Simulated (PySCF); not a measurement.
Stepwise substitution at one centre (Si Br-OH). All species are isolated molecules in the gas phase. One relaxed conformer stands for each flexible species; it need not be the lowest. Strings in code marks are SMILES.

The numbers are results of B3LYP-D3(BJ)/def2-TZVP // PBE0-D4/def2-TZVP (PySCF 2.14.0), not measurements. B3LYP has the VWN-RPA correlation part, as in Gaussian. Excitations are Tamm–Dancoff values on a coarser integration grid. The basis has no diffuse functions, so Rydberg states are missing or too high.

| species | S1–T1 gap (TDA) (eV) | HOMO–LUMO gap (eV) | S1 oscillator strength |
|---|---|---|---|
| 0 of 4 Br replaced by OH (`[Si](Br)(Br)(Br)Br`) | – | 6.52 | 0.000 |
| 1 of 4 Br replaced by OH (`O[Si](Br)(Br)Br` (H–O–Si–Br torsion 180°)) | 0.38 | 7.01 | 0.000 |
| 2 of 4 Br replaced by OH (`O[Si](O)(Br)Br` (H–O–Si–Br torsion -66°, Br–Si–O–H torsion -46°)) | 0.44 | 7.65 | 0.021 |
| 3 of 4 Br replaced by OH (`O[Si](O)(O)Br`) | 0.29 | 8.19 | 0.025 |
| 4 of 4 Br replaced by OH | 0.30 | 8.91 | 0.007 |
